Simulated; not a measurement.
CH8AlAsO2, singlet, geometry from GFN2-xTB (such geometries of metal compounds can be far from the true shape); the program with B3LYP/pcseg-0.

The program was given this input:
Input for the program:
```yaml
crystal:
  periodic: [false, false, false]
  atoms:
    - {symbol: Al, position_ang: [0.10903409, 0.66725349, 1.08247540]}
    - {symbol: C, position_ang: [2.09663876, 0.63979458, 1.18642054]}
    - {symbol: H, position_ang: [2.46048542, -0.35911304, 1.43422018]}
    - {symbol: H, position_ang: [2.51082183, 1.31472124, 1.93517006]}
    - {symbol: H, position_ang: [2.54348694, 0.92188201, 0.22979788]}
    - {symbol: O, position_ang: [-0.79674758, -0.32107047, 2.04765424]}
    - {symbol: H, position_ang: [-1.24475512, -0.83061833, 2.70463950]}
    - {symbol: O, position_ang: [-0.61982906, 1.85511285, 0.17581975]}
    - {symbol: H, position_ang: [-1.02408164, 2.66602136, -0.09537988]}
    - {symbol: As, position_ang: [-0.18475331, -0.78363347, -1.19260274]}
    - {symbol: H, position_ang: [-0.17983756, -2.02353665, -2.06571803]}
    - {symbol: H, position_ang: [0.02362994, 0.05887865, -2.40612689]}
    - {symbol: H, position_ang: [-1.65755316, -0.67373289, -1.35920744]}
basis:
  gaussian:
    orbitals: pcseg-0.json
hamiltonian:
  xc: b3lyp
```
The basis file holds pcseg-0 in the JSON format of the Basis Set Exchange.

It wrote (shortened):

```
Functional definition: B3LYP
881 factors; integrals over basis functions are off by at most 5.7e-4 eV
mean field evaluation 1: about -72594.3236 eV, gradient 8.7e1 eV
mean field evaluation 2: about -72573.0886 eV, gradient 1.3e2 eV
mean field evaluation 4: about -72607.2861 eV, gradient 8.4e0 eV
mean field evaluation 8: about -72607.5857 eV, gradient 4.3e-1 eV
mean field evaluation 16: about -72607.5861 eV, gradient 2.8e-5 eV
mean field -72607.58606741 eV, -2668.2795727879 hartree, gradient 2.8e-5 eV, S^2 0.000000; 0 other end points of the search recorded, 0 dependent functions left out
reference -72607.58633713 eV, -2668.2795827000 hartree; 38, 38 occupied and 40, 40 virtual orbitals, 881 factors
Total energy: -72607.58633713 eV, -2668.2795827000 hartree
```
